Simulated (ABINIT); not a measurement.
# A self-consistent single point of Cr2GeC (P6_3/mmc, 8 atoms in the cell) with ABINIT

Level of theory: PBEsol, norm-conserving pseudopotentials (PseudoDojo nc-sr-04 PBEsol standard) (plane waves; ABINIT).

Input as run:

```
# Cr2GeC, PseudoDojo nc-sr-04 PBEsol standard
pp_dirpath "./"
pseudos "Cr.upf, Ge.upf, C.upf"
acell 3*1.0
rprim
         5.6352010168    0.0000000189    0.0000000000
        -2.8176005247    4.8802272265    0.0000000000
         0.0000000000    0.0000000000   23.0875966468
natom 8
ntypat 3
znucl 24 32 6
typat 1 1 1 1 2 2 3 3
xcart
         1.4910099756    0.8608350174    7.1933784354
        -0.0000000058    1.7216700249    5.0240515646
        -0.0000000058    1.7216700249    1.0846634354
         1.4910099756    0.8608350174   11.1327665646
         1.4910099756    0.8608350174    3.0543575000
        -0.0000000058    1.7216700249    9.1630725000
         0.0000000000    0.0000000000    6.1087150000
         0.0000000000    0.0000000000    0.0000000000
      Angstrom
ecut 47
nsppol 2
spinat
      0 0 3
      0 0 3
      0 0 3
      0 0 3
      0 0 0
      0 0 0
      0 0 0
      0 0 0
occopt 3
tsmear 0.00367493
nband 65
kptopt 1
ngkpt 7 7 2
nshiftk 1
shiftk 0 0 0
nstep 60
tolvrs 1.0e-10
prtwf 0
prtden 0
prtvol 1
```

Output, abridged:

```
 Symmetries : space group P6_3/m m c (#194); Bravais hP (primitive hexag.)

 -outvars: echo values of preprocessed input variables --------
            acell      1.0000000000E+00  1.0000000000E+00  1.0000000000E+00 Bohr
             ecut      4.70000000E+01 Hartree
              ixc     -116133
         kptrlatt        7    0    0      0    7    0      0    0    2
          kptrlen      3.94464071E+01
            natom           8
            nband          65
            ngfft          36      36     144
             nkpt          16
           nspden           2
           nsppol           2
            nstep          60
             nsym          24
           ntypat           3
           occopt           3
            rprim      5.6352010168E+00  1.8900000000E-08  0.0000000000E+00
                      -2.8176005247E+00  4.8802272265E+00  0.0000000000E+00
                       0.0000000000E+00  0.0000000000E+00  2.3087596647E+01
          spgroup         194
           spinat      0.0000000000E+00  0.0000000000E+00  3.0000000000E+00
                       0.0000000000E+00  0.0000000000E+00  3.0000000000E+00
                       0.0000000000E+00  0.0000000000E+00  3.0000000000E+00
                       0.0000000000E+00  0.0000000000E+00  3.0000000000E+00
                       0.0000000000E+00  0.0000000000E+00  0.0000000000E+00
                       0.0000000000E+00  0.0000000000E+00  0.0000000000E+00
                       0.0000000000E+00  0.0000000000E+00  0.0000000000E+00
                       0.0000000000E+00  0.0000000000E+00  0.0000000000E+00
           tolvrs      1.00000000E-10
           tsmear      3.67493000E-03 Hartree
            typat      1  1  1  1  2  2  3  3
             xred      6.6666666884E-01  3.3333333552E-01  5.8878000148E-01
                       3.3333333551E-01  6.6666666885E-01  4.1122000289E-01
   [... lines left out ...]
                       2.1779724690E-09  2.1867069081E-09  2.1851785381E-09
            znucl       24.00000   32.00000    6.00000

== DATASET  1 ==================================================================

 Real(R)+Recip(G) space primitive vectors, cartesian coordinates (Bohr,Bohr^-1):
 R(1)=  5.6352010  0.0000000  0.0000000  G(1)=  0.1774560  0.1024542  0.0000000
 R(2)= -2.8176005  4.8802272  0.0000000  G(2)= -0.0000000  0.2049085  0.0000000
 R(3)=  0.0000000  0.0000000 23.0875966  G(3)=  0.0000000  0.0000000  0.0433133
 Unit cell volume ucvol=  6.3493341E+02 bohr^3
 Angles (23,13,12)=  9.00000000E+01  9.00000000E+01  1.20000000E+02 degrees

 getcut: wavevector=  0.0000  0.0000  0.0000  ngfft=  36  36 144
         ecut(hartree)=     47.000   => boxcut(ratio)=   2.02102

12 -116133 2 -1 1638                          pspcod,pspxc,lmax,lloc,mmax
     nproj     2     2     2

12 -116133 2 -1 1560                          pspcod,pspxc,lmax,lloc,mmax
     nproj     2     2     2

12 -116133 1 -1 1248                          pspcod,pspxc,lmax,lloc,mmax
     nproj     2     2     0

   1.28289231E+04                                ecore*ucvol(ha*bohr**3)

_setup2: Arith. and geom. avg. npw (full set) are    9770.194    9770.171
--- !BeginCycle
solver: {iscf: 7, nstep: 60, nline: 4, wfoptalg: 0, }
tolerances: {tolvrs: 1.00E-10, }
...

     iter   Etot(hartree)     deltaE(h) residm    vres2    magn
 ETOT  1  -542.23933995546    -5.42E+02 4.10E-01 2.34E+04 4.908
 ETOT  2  -522.65277314561     1.96E+01 1.40E-01 2.57E+05 3.860
 ETOT  3  -545.94695172440    -2.33E+01 5.06E-02 2.73E+03 4.742
 ETOT  4  -546.04953448842    -1.03E-01 2.99E-02 2.05E+02 4.853
 ETOT  5  -546.05180641592    -2.27E-03 1.10E-02 1.53E+02 4.861
 ETOT  6  -546.05644371665    -4.64E-03 1.26E-02 3.90E+00 4.831
   [... 14 lines left out ...]
 ETOT 21  -546.05684112682     1.14E-12 1.89E-04 6.56E-09 4.287
 ETOT 22  -546.05684112684    -1.68E-11 1.39E-04 2.30E-09 4.287
 ETOT 23  -546.05684112683     9.21E-12 1.20E-04 1.32E-09 4.287
 ETOT 24  -546.05684112684    -1.14E-11 9.80E-05 1.28E-10 4.287
 ETOT 25  -546.05684112683     7.96E-12 7.53E-05 7.21E-11 4.287
 At SCF step   25       vres2   =  7.21E-11 < tolvrs=  1.00E-10 =>converged.

 Cartesian components of stress tensor (hartree/bohr^3)
  sigma(1 1)=  5.16074540E-04  sigma(3 2)=  0.00000000E+00
  sigma(2 2)=  5.16074540E-04  sigma(3 1)=  0.00000000E+00
  sigma(3 3)=  5.61821464E-04  sigma(2 1)= -4.49803314E-13

 Integrated electronic and magnetization densities in atomic spheres:
 Radius=ratsph(iatom), smearing ratsm=  0.0000. Diff(up-dn)=approximate z local magnetic moment.
 Atom    Radius    up_density   dn_density  Total(up+dn)  Diff(up-dn)
    1   2.00000     6.452199     5.402782     11.854980     1.049417
    2   2.00000     6.452199     5.402782     11.854980     1.049417
    3   2.00000     6.452199     5.402782     11.854980     1.049417
    4   2.00000     6.452199     5.402782     11.854980     1.049417
    5   2.00000     5.758992     5.781397     11.540389    -0.022406
    6   2.00000     5.758992     5.781397     11.540389    -0.022406
    7   2.00000     1.960227     2.054201      4.014428    -0.093975
    8   2.00000     1.960227     2.054201      4.014428    -0.093975
  Sum:             41.247231    37.282324     78.529555     3.964907
 Total magnetization (from the atomic spheres):             3.964907
 Total magnetization (exact up - dn):                       4.287210

 ----iterations are completed or convergence reached----

 reduced coordinates (array xred) for    8 atoms
       0.666666668845      0.333333335520      0.588780001481
       0.333333335511      0.666666668853      0.411220002890
       0.333333335511      0.666666668853      0.088780001481
       0.666666668845      0.333333335520      0.911220002890
       0.666666668845      0.333333335520      0.250000002185
       0.333333335511      0.666666668853      0.750000002185
       0.000000002178      0.000000002187      0.500000002185
       0.000000002178      0.000000002187      0.000000002185
 cartesian forces (eV/Angstrom) at end:
    1     -0.00000000000000     0.00000000000000    -1.11363888351684
    2     -0.00000000000000     0.00000000000000     1.11363888351684
   [... lines left out ...]
 Fermi (or HOMO) energy (hartree) =   0.37806   Average Vxc (hartree)=  -0.48289
   [... lines left out ...]
   1.00000    1.00000    1.00000    1.00000    1.00000    1.00000    1.00000    1.00000
   1.00000    1.00000    1.00000    1.00000    1.00000    1.00000    0.99581    0.99501
   0.99501    0.99259    0.99259    0.85004    0.29616    0.29616    0.06196    0.06196
   0.00004    0.00004    0.00002    0.00002    0.00000    0.00000    0.00000    0.00000
   0.00000    0.00000    0.00000    0.00000    0.00000    0.00000    0.00000    0.00000
   0.00000
 prteigrs : prtvol=0 or 1, do not print more k-points.

--- !EnergyTerms
comment             : Components of total free energy in Hartree
kinetic             :  2.96084961275849E+02
hartree             :  1.22806924326991E+02
xc                  : -9.97292452138747E+01
Ewald energy        : -3.81966623972617E+02
psp_core            :  2.02051471673380E+01
local_psp           : -3.82436748097425E+02
non_local_psp       : -1.21011807730029E+02
internal            : -5.46047392243768E+02
'-kT*entropy'       : -9.44888306341374E-03
total_energy        : -5.46056841126832E+02
total_energy_eV     : -1.48589623132813E+04
band_energy         : -4.89125715436834E+01
...

-Cartesian components of stress tensor (GPa)         [Pressure= -1.5632E+01 GPa]
- sigma(1 1)=  1.51834346E+01  sigma(3 2)=  0.00000000E+00
- sigma(2 2)=  1.51834346E+01  sigma(3 1)=  0.00000000E+00
- sigma(3 3)=  1.65293554E+01  sigma(2 1)= -1.32336682E-08

 Calculation completed.
```

The run converged in 25 iterations.

The starting cell comes from a database of computed structures (which also holds hypothetical and non-ambient phases and stackings), without a prior relaxation at this level. The magnetic order is the one reached from the typed start; others were not searched systematically. With a pressure of about -16 GPa the cell is away from its equilibrium volume at this level. Forces in this geometry exceed 1 eV/Å.

Cost on one core of a shared machine: roughly 70 min.
